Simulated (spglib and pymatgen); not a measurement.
This cell was written in a non-standard basis with a shifted origin.

```
CELL_PARAMETERS angstrom
     10.91034    -0.03005    -0.15277
      0.77306     3.55754    -2.00328
     -9.24984     5.48215     1.85640
ATOMIC_POSITIONS crystal
  La 0.49459 0.21291 0.55599
  La 0.66907 0.71291 0.38151
  Re 0.86721 0.71291 0.18337
  Re 0.36998 0.71291 0.68060
  Re 0.79368 0.21291 0.25690
  Re 0.29645 0.21291 0.75413
  Si 0.11051 0.71291 0.94007
  Si 0.22892 0.71291 0.82166
  Si 0.05315 0.21291 0.99743
  Si 0.93474 0.21291 0.11584
```

### Question
Determine the space group and list the independent atoms.

### Answer
Orthorhombic, point group mmm, Pearson symbol oI20; the primitive cell holds 10 atoms. Sites, in one of the equivalent choices of origin:

Space group Imma (No. 74); a = 4.155 Å, b = 4.257 Å, c = 20.997 Å, α = 90.00°, β = 90.00°, γ = 90.00°

| atom | site | symmetry | x | y | z |
|---|---|---|---|---|---|
| La | 4e | mm2 | 0.0000 | 0.2500 | 0.1628 |
| Si | 4e | mm2 | 0.0000 | 0.2500 | 0.7213 |
| Si | 4e | mm2 | 0.0000 | 0.2500 | 0.6029 |
| Re | 4e | mm2 | 0.0000 | 0.2500 | 0.4619 |
| Re | 4e | mm2 | 0.0000 | 0.7500 | 0.0354 |

Coordinates from mp-612861 of the Materials Project (computed, not measured). (spglib and pymatgen; tolerance 0.01 Å.)
